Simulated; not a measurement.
# A thicker film of SrTiO3 (001), SrO faces from four thinner ones

In a field along its normal an insulating film takes a dipole p. Written as a length, p/(ε₀AE), it should grow by 1 − 1/ε for each ångström added.

Set-up. Plane waves with PAW datasets (the program's set soft_2), PBE; perovskite films relaxed at a bulk in-plane lattice constant near the measured one, then held in weak fields of both signs with a dipole correction (A is the cell's area, E the outer field).

```tsv
run	distance between the outer atoms (Å)	p/(ε₀AE) (Å)
2 units	7.937	8.862
3 units	11.897	12.139
4 units	15.855	15.449
5 units	19.811	18.766
6 units	23.768	?
```

Q: Estimate the withheld value from the rows shown.

A least-squares line through the 4 rows shown has slope 0.8343 and intercept 2.2281; no row lies more than 0.015 Å off it. That slope means ε = 1/(1 − 0.8343) = 6.04. At 23.768 it gives 0.8343 × 23.768 + 2.2281 = 22.058 Å, beyond the rows fitted. Rounding and scatter of the rows alone allow about ±0.025 Å there.

The run itself gives 22.086 Å: a miss of +0.028 Å, or 0.1 % of the value. The length is met to within 1 %, though ε is more sensitive than the length: the two thickest films give ε = 6.21.

**Limits.** This is the electronic response alone. A unit is one step of the cut along the normal (a plane, a pair of planes or a cell), and the layers relax along it, away from their bulk spacing where the functional's lattice constant differs from the one held.

Wall times in the study that this comes from, which may hold more runs than are used here, all on 16 threads of Arm Neoverse V1, shared host:

| run | level | formula | atoms | k-mesh | cutoff | runs | wall time |
| --- | --- | --- | --- | --- | --- | --- | --- |
| relaxation of atoms | PBE | Sr3Ti2O7 | 12 | 8×8×1 | 420 eV | 3 | 19 to 22 s each |
| SCF | PBE | Sr3Ti2O7 | 12 | 8×8×1 | 420 eV | 3 | 4.5 to 5.8 s each |
| relaxation of atoms | PBE | Sr4Ti3O10 | 17 | 8×8×1 | 420 eV | 1 | 40 s |
| SCF | PBE | Sr4Ti3O10 | 17 | 8×8×1 | 420 eV | 3 | 8.3 to 10 s each |
| relaxation of atoms | PBE | Sr5Ti4O13 | 22 | 8×8×1 | 420 eV | 3 | 51 to 53 s each |
| SCF | PBE | Sr5Ti4O13 | 22 | 8×8×1 | 420 eV | 3 | 15 to 18 s each |
| relaxation of atoms | PBE | Sr6Ti5O16 | 27 | 8×8×1 | 420 eV | 3 | 79 to 88 s each |
| SCF | PBE | Sr6Ti5O16 | 27 | 8×8×1 | 420 eV | 3 | 22 to 27 s each |
| relaxation of atoms | PBE | Sr7Ti6O19 | 32 | 8×8×1 | 420 eV | 1 | 2 min |
| SCF and DOS | PBE | Sr7Ti6O19 | 32 | 8×8×1 | 420 eV | 1 | 33 s |
| SCF | PBE | Sr7Ti6O19 | 32 | 8×8×1 | 420 eV | 2 | 39 s each |
| SCF and bands | PBE | SrTiO3 | 5 | 8×8×8 | 420 eV | 1 | 1.1 s |
| align-bands (post-processing) | PBE | Sr7Ti6O19 | 32 | – | – | 2 | 0.07 to 0.09 s each |
| SCF | HSE06 | SrTiO3 | 5 | 6×6×6 | 420 eV | 1 | 4.8 s |

[Logs are printed without paths, hosts, clocks, repeated set-up lines and the standing remarks that a program may print on its own settings, such as how far it seeks lower states.]
